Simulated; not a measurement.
# Amorphous SiCO: valence band and core levels, part 2 of 3

Wanted: XPS lines and valence band of amorphous SiCO, from a random start taken through short hot and cool dynamics.

DFT, PBEsol, plane-wave PAW, default files, scalar-relativistic.

So far. Step 4 (Dynamics at 300 K): Beyond half the shortest lattice vector, 3.8 Å, g(r) counts periodic images.

### Step 6. Valence states

First the ground state, then the DOS by atom and shell, which the cross sections turn into spectra.

The input, input.yaml:

```yaml
crystal:
  lattice:
    - [7.5090830355, 0.0, 0.0]
    - [0.0, 7.5090830355, 0.0]
    - [0.0, 0.0, 7.5090830355]
  atoms:
    - { symbol: Si, position: [1.2177265651, 0.8739054959, 1.0457782528] }
    - { symbol: Si, position: [0.2679028621, 0.59026738, 0.3064547416] }
    - { symbol: Si, position: [0.9996401582, 0.3055225295, 0.8110665517] }
    - { symbol: Si, position: [0.5254968183, 1.0748543784, 0.2155792347] }
    - { symbol: Si, position: [0.2689095529, 0.9809838622, 0.741978578] }
    - { symbol: Si, position: [0.4787235667, 0.7008640902, 0.5108999633] }
    - { symbol: Si, position: [0.6943808627, 0.4479525811, 0.3059803138] }
    - { symbol: Si, position: [0.287589136, 0.3968610839, 0.9294821293] }
[... 18 atom lines left out ...]
    - { symbol: C, position: [0.819331997, 1.023277171, 0.5784099138] }
    - { symbol: C, position: [0.4774095416, 0.9522083617, 0.5689743568] }
    - { symbol: C, position: [0.6617236229, 0.9881593022, 0.6067606248] }
    - { symbol: C, position: [0.514356708, 0.3267279425, 0.2012744603] }
kpoints:
  mp_grid: { grid: [2, 2, 2] }
scf:
  occupations: { method: fermi_dirac, width: 0.03 }
  n_extra_bands: 23
hamiltonian:
  xc: pbesol
  pseudopotentials: { kind: paw }
output:
  forces: true
  stress: true
  efg: { contact_densities: true }
  dos:
    projected:
      site_lists:
        Si: [0, 1, 2, 3, 4, 5, 6, 7, 8, 9]
        O: [10, 11, 12, 13, 14, 15, 16, 17, 18, 19]
        C: [20, 21, 22, 23, 24, 25, 26, 27, 28, 29]
    de: 0.05
    e_range: [-30, 12]
    method: { smearing: { sigma: 0.15, scheme: gaussian } }
```

Run with:

```
$ dft run input.yaml --threads 8 --pin off --max-ram 40960MiB --backend cuda --events-out ev --progress --plain --runs-dir out
```

Run time: 2.5 s. Hardware: 1 × NVIDIA GB200 with 8 threads of Arm Neoverse V2, shared host; peak memory 1.3 GiB.

Numbers from this step:

```yaml
pressure: 1.185 GPa
zero_of_energy: Fermi level
share_of_occupied_states_in_no_projected_shell: 0.0118 of the occupied states in the window
dos_at_the_fermi_level: 7.374 states/eV/cell
```

The DOS has structure finer than the step of the table below, so its rows give means over 1 eV, whole bins alone (the curve runs from -25.3 to 5.58 eV). Peaks (eV: height): total -21.2: 17.5, -7.3: 17.8, -4.7: 18.0, -4.0: 16.4; O 2p -7.3: 8.51, -4.7: 10.9, -4.0: 9.49, -2.2: 4.11; C 2p -7.3: 4.79, -4.0: 4.05, -1.4: 4.47, 0.0: 4.36; Si 3p -7.4: 2.66, 1.2: 2.79, 3.0: 4.80, 4.8: 4.63; Si 3s -21.2: 1.80, -10.9: 1.75, -9.9: 1.44, -9.2: 1.42.

The DOS by E, zero at the Fermi level; means over each step; values in states/eV/cell:

```csv
E (eV),total,O 2p,C 2p,Si 3p,Si 3s,C 2s,O 2s
-24,0.383,0.0296,0.0198,0.0183,0.00955,0.0851,0.218
-23,3.62,0.182,0.314,0.198,0.114,0.609,2.17
-22,2.88,0.0695,0.295,0.194,0.280,0.192,1.83
-21,10.0,0.237,0.451,1.29,0.891,0.0935,6.98
-20,3.11,0.0563,0.0174,0.562,0.0756,0.00681,2.37
-19,0,0,0,0,0,0,0
-18,0,0,0,0,0,0,0
-17,0,0,0,0,0,0,0
-16,0.771,0.0200,0.0796,0.121,0.0768,0.434,0.0326
-15,7.18,0.256,0.936,0.973,0.538,4.11,0.294
-14,0.0783,0.00468,0.0165,0.00973,0.00494,0.0389,0.00286
-13,2.14,0.282,0.591,0.154,0.256,0.766,0.0721
-12,4.19,1.47,0.709,0.340,0.774,0.673,0.184
-11,5.00,1.30,1.15,0.497,1.22,0.639,0.147
-10,6.34,1.84,1.79,0.683,1.28,0.538,0.152
-9,7.89,3.03,2.02,1.08,1.03,0.395,0.249
-8,10.3,4.47,2.74,1.78,0.458,0.392,0.338
-7,11.8,5.57,3.29,1.76,0.272,0.321,0.409
-6,12.1,6.50,2.57,1.86,0.375,0.294,0.319
-5,15.0,9.06,2.86,1.73,0.410,0.348,0.300
-4,14.6,8.54,3.42,1.46,0.504,0.235,0.135
-3,9.61,3.87,3.42,1.53,0.414,0.155,0.0524
-2,8.48,2.37,3.35,1.97,0.378,0.165,0.0646
-1,2.71,0.426,1.44,0.586,0.130,0.0331,0.0236
0,3.99,0.276,2.36,0.871,0.175,0.0621,0.0596
1,4.89,0.591,1.87,1.46,0.386,0.151,0.113
2,5.77,0.604,1.55,2.09,0.641,0.233,0.163
3,9.56,0.731,2.00,3.84,0.992,0.529,0.292
4,7.20,0.420,1.31,2.84,0.683,0.410,0.244
5,10.00,0.591,1.38,3.73,1.01,0.588,0.519
```

Sums over each group's atoms; a table of it gives point samples, which can step over narrow peaks. The DOS of the group by E, zero at the Fermi level; values in states/eV:

```csv
E (eV),O: O 2p,C: C 2p,Si: Si 3p,Si: Si 3s,C: C 2s,O: O 2s
-24,4.2e-5,2.8e-5,2.6e-5,1.4e-5,1.2e-4,3.1e-4
-23,0.122,0.461,0.244,0.148,0.520,2.54
-22,0.0732,0.283,0.243,0.368,0.319,2.20
-21,0.236,0.307,1.35,1.00,0.100,6.93
-20,0.0318,0.00484,0.356,0.0314,0.00242,1.50
-19,0,0,0,0,0,0
-18,0,0,0,0,0,0
-17,0,0,0,0,0,0
-16,6.7e-5,2.9e-4,5.0e-4,3.3e-4,0.00167,1.3e-4
-15,0.269,0.941,0.935,0.484,3.84,0.259
-14,0,0,0,0,0,0
-13,0.257,0.639,0.158,0.235,0.838,0.0764
-12,2.16,0.914,0.435,0.891,0.915,0.295
-11,1.70,1.44,0.711,1.56,0.927,0.218
-10,2.03,1.88,0.764,1.33,0.670,0.149
-9,3.11,1.97,1.05,1.03,0.398,0.249
-8,4.04,2.59,1.73,0.468,0.411,0.304
-7,5.12,3.00,1.46,0.270,0.284,0.320
-6,6.83,2.76,2.01,0.422,0.333,0.341
-5,9.41,2.82,1.76,0.386,0.358,0.332
-4,9.02,3.79,1.58,0.503,0.249,0.165
-3,3.01,3.05,1.34,0.379,0.133,0.0480
-2,2.83,3.32,2.27,0.403,0.205,0.0781
-1,0.192,0.537,0.260,0.0467,0.00773,0.00908
0,0.468,3.90,1.50,0.296,0.108,0.106
1,0.606,1.96,1.48,0.400,0.140,0.119
2,0.669,1.12,1.69,0.587,0.160,0.119
3,0.827,2.07,4.30,1.12,0.603,0.322
4,0.398,1.12,2.74,0.617,0.407,0.240
5,0.637,1.43,3.97,1.14,0.609,0.566
```

Simulated valence spectra by photon energy, shown to 13 eV, since a deeper line would dwarf them at some energies; the 100 % can be that line's tail at the edge; this run's widths, added to any smearing of the DOS itself: Gaussian 0.45 eV, Lorentzian 0.1 eV plus 0.08 an eV of depth. Table of intensity by binding energy, zero at the Fermi level; values in % of the maximum within 13 eV:

```csv
binding energy (eV),21.2 eV,100 eV,1486.7 eV,2150 eV,5414.7 eV
-1.0,1.71,1.65,2.81,2.91,2.51
-0.5,2.91,2.44,4.06,4.21,3.62
0.0,16.9,10.3,18.1,18.9,16.5
0.5,10.8,7.27,11.9,12.4,10.7
1.0,17.3,12.3,17.8,18.1,15.4
1.5,42.6,29.6,41.8,42.4,35.5
2.0,52.0,42.3,55.5,55.4,45.0
2.5,53.8,44.7,56.9,57.2,47.2
3.0,63.3,54.8,59.8,58.8,46.7
3.5,87.8,82.5,78.4,75.2,56.7
4.0,97.6,94.4,89.7,85.9,64.2
4.5,99.4,98.3,95.2,91.1,67.3
5.0,94.8,96.7,99.6,95.9,71.2
5.5,82.8,85.7,94.5,91.8,69.4
6.0,75.1,76.2,89.9,88.3,68.2
6.5,66.4,65.3,81.6,80.8,63.4
7.0,69.8,68.0,88.0,87.5,69.0
7.5,72.4,71.1,97.6,98.0,78.7
8.0,58.9,58.5,89.4,91.8,77.8
8.5,48.6,48.9,86.3,91.3,82.7
9.0,41.9,42.8,89.3,97.0,92.9
9.5,35.3,36.6,90.1,100.0,99.4
10.0,30.2,32.5,87.3,97.8,98.9
10.5,24.7,29.0,83.4,93.9,95.6
11.0,17.9,25.8,79.4,89.6,91.2
11.5,-,22.3,69.3,77.9,78.3
12.0,-,21.2,64.4,71.8,70.8
12.5,-,17.3,54.5,60.4,58.8
```

Maxima picked by a test of local sharpness, so broad peaks and shoulders can be missing; peaks within 0.45 eV of a curve's cut are left out. Valence peaks, by row:

```csv
photon energy (eV),binding energy (eV),height (% of the maximum within 13 eV),main shell,its share (%)
21.2,7.35,73.92,O 2p,62.02
21.2,4.65,100,O 2p,72.01
21.2,2.25,54.29,C 2p,49.86
21.2,0.15,20.13,C 2p,81.45
100,21.1,34.73,O 2s,84.41
100,15.2,19.64,C 2s,60.35
100,7.35,72.39,O 2p,72.51
100,4.7,100,O 2p,82.42
100,2.25,45.69,O 2p,64.63
100,0.15,12.06,C 2p,42.96
1487,21.1,262.2,O 2s,90.67
1487,15.2,82.54,C 2s,56.53
1487,9.35,90.25,Si 3s,46.88
1487,7.45,97.92,O 2s,31.59
1487,4.9,100,O 2p,40.52
1487,2.25,58.56,Si 3s,30.29
1487,0.15,21.24,Si 3s,31.88
2150,21.1,290.1,O 2s,90.33
2150,15.2,88.97,C 2s,54.65
2150,9.55,100,Si 3s,55.11
2150,7.45,98.1,O 2s,34.76
2150,4.95,96.03,O 2p,32.44
2150,2.25,58.62,Si 3s,38.01
2150,0.15,22.15,Si 3s,38.41
5415,21.1,268.7,O 2s,89.01
5415,15.2,79.05,C 2s,49.46
5415,9.7,100,Si 3s,68.24
5415,7.55,78.83,O 2s,38.61
5415,5,71.28,Si 3s,36.35
5415,2.25,47.91,Si 3s,56.72
5415,0.15,19.43,Si 3s,53.4
```

The intensity has structure finer than the step of the table below, so its rows give means over 1 eV, whole bins alone (the curve runs from -25.3 to 1.38 eV). Peaks (eV: height): Si K-beta -20.9: 31.3, -7.4: 95.5, -2.1: 99.9; Si K-beta, E along x -20.7: 39.1, -7.5: 95.9; Si K-beta, E along y -20.9: 28.1, -15.2: 32.1, -7.4: 108, -2.2: 105; Si K-beta, E along z -21.1: 27.8, -5.6: 116, -1.9: 126; Si L2,3 -21.2: 36.8, -15.2: 29.6, -9.8: 100.0, -3.7: 47.3.

Shapes are the site's partial DOS without matrix elements, which overweights lines from ligand s bands. The intensity by emission energy less the core level's binding energy, zero at the Fermi level; means over each step; 7 of 13 lines; values in % of the unpolarised maximum:

```csv
emission energy less the core level's binding energy (eV),Si K-beta,"Si K-beta, E along x","Si K-beta, E along y","Si K-beta, E along z","Si L2,3",O K,"O K, E along x"
-24,6.97,7.19,6.18,7.54,6.60,0.893,0.853
-23,12.1,12.6,11.0,12.8,13.2,1.26,1.24
-22,21.2,23.1,19.4,21.1,26.6,1.45,1.62
-21,30.2,36.7,27.2,26.7,33.8,1.64,1.93
-20,23.3,31.2,20.8,17.9,17.6,1.19,1.36
-19,12.1,15.8,11.2,9.40,8.05,0.839,0.904
-18,8.11,9.53,8.23,6.55,5.78,0.826,0.848
-17,9.01,9.47,10.3,7.20,7.10,1.04,1.04
-16,17.0,16.6,21.5,13.0,17.0,1.77,1.69
-15,23.9,23.2,29.4,19.2,26.3,2.74,2.67
-14,16.2,16.1,18.1,14.5,18.8,3.38,2.95
-13,15.8,15.1,17.0,15.3,32.2,6.90,5.90
-12,21.3,19.1,23.5,21.3,59.2,13.1,12.7
-11,29.9,26.9,31.6,31.1,87.9,16.8,17.9
-10,41.5,41.3,39.9,43.5,98.5,22.9,24.2
-9,59.5,61.7,58.6,58.3,82.7,33.8,35.0
-8,84.6,87.2,90.1,76.3,48.4,50.4,54.5
-7,91.7,89.8,102,83.2,31.9,60.7,66.2
-6,93.3,82.6,90.9,106,34.2,71.8,71.6
-5,90.9,88.9,78.4,105,37.1,94.2,95.6
-4,84.1,89.4,74.2,88.6,43.4,92.1,94.7
-3,86.4,74.0,85.3,99.8,38.9,51.8,48.8
-2,94.7,68.7,95.7,120,35.4,29.7,16.7
-1,46.4,33.5,41.5,63.9,13.9,9.10,5.50
0,26.2,20.6,19.8,35.7,9.57,3.65,3.18
```

Sums over each group's atoms; left-over states aren't shared out by site. Site centres, by row:

```csv
group,element,shell,occupied states,centre of occupied part (eV),centre up to the window's top (eV)
Si,Si,3s,9.589,-10.54,-6.515
Si,Si,3p,19.25,-8.009,-3.061
O,O,2s,16.38,-19.16,-17.35
O,O,2p,49.7,-6.201,-5.658
C,C,2s,10.55,-12.97,-10.3
C,C,2p,32.62,-6.487,-4.451
```

Table of broadened DOS, unweighted empty DOS by E, zero at the Fermi level; read off at these points:

```csv
E (eV),"broadened DOS, unweighted empty DOS (states/eV/cell)"
-0.93,5.8e-5
-0.72,0.00254
-0.53,0.0485
-0.33,0.412
-0.12,1.60
-0.03,2.40
0.07,3.03
0.17,3.28
0.28,3.14
0.47,2.48
0.68,2.65
0.88,3.94
1.07,5.75
1.27,6.76
1.48,6.38
1.68,5.50
1.88,5.00
2.17,5.85
2.38,7.68
2.58,9.17
2.77,9.92
2.88,10.1
2.98,10.0
3.17,9.39
3.38,8.68
3.58,8.20
3.77,7.66
3.98,7.00
4.17,6.73
4.38,7.27
4.58,8.56
4.78,9.92
4.97,10.4
```

The spectra weight each projected shell by its atomic cross section (Dirac–Hartree–Slater) and angular factor, for unpolarised light with the analyser at 54.7° from the beam. Broadening, on top of any smearing of the DOS itself: a Gaussian of 0.45 eV and a Lorentzian of 0.1 eV plus 0.08 times the binding energy (full widths), Fermi edge at 20 K. Curves are cut 10 eV under the photon energy, above any shell that the free atom's threshold puts out of reach, or at the lower edge of the window: 11.2 eV at 21.2 eV, 25.4 eV at 100 eV, 25.4 eV at 1486.7 eV, 25.4 eV at 2150 eV and 25.4 eV at 5414.7 eV. Dipole terms alone, which is rough above 3 keV; no background, satellites or final-state effects.

Share of each shell in the spectrum's area (%), by photon energy:

```csv
shell,21.2 eV,100 eV,1486.7 eV,2150 eV,5414.7 eV
C 2s,0.9,7.6,11.5,11.2,10.0
C 2p,37.4,10.4,1.1,0.7,0.3
O 2s,0.0,16.8,52.6,54.1,55.1
O 2p,60.2,57.0,11.0,8.0,3.2
Si 3s,0.4,2.9,17.9,21.0,28.5
Si 3p,1.1,5.4,5.9,5.0,2.9
```

Cross sections used, in Mb an electron:

```csv
shell,21.2 eV,100 eV,1486.7 eV,2150 eV,5414.7 eV
C 2s,0.58,0.18,3.1e-4,1.1e-4,6.8e-6
C 2p,2.7,0.079,9.8e-6,2.3e-6,5.9e-8
O 2s,-,0.26,9.4e-4,3.5e-4,2.4e-5
O 2p,2.7,0.29,6.3e-5,1.6e-5,4.6e-7
Si 3s,0.13,0.076,5.3e-4,2.3e-4,2.1e-5
Si 3p,0.15,0.070,8.8e-5,2.7e-5,1.1e-6
```

The largest force component on a free atom is 0.041 eV/Å, a little over the usual target of 0.03 eV/Å. At the Fermi level the DOS is 7.37 states/eV a cell, and on the broadened curves C 2p holds 58 % of the total there.

(Part 2 of 3 ends here.)

[Logs are printed without paths, hosts, clocks, repeated set-up lines and the standing remarks that a program may print on its own settings, such as how far it seeks lower states.]

[Hosts, paths, dates, database ids (printed as entryN), source tags and the programs' standing remarks are cut or masked in the printed files.]

[Maps of the electrostatic potential energy from the program leave out the sawtooth potential of an applied field or a dipole correction, so their vacuum need not be flat; work functions include it.]
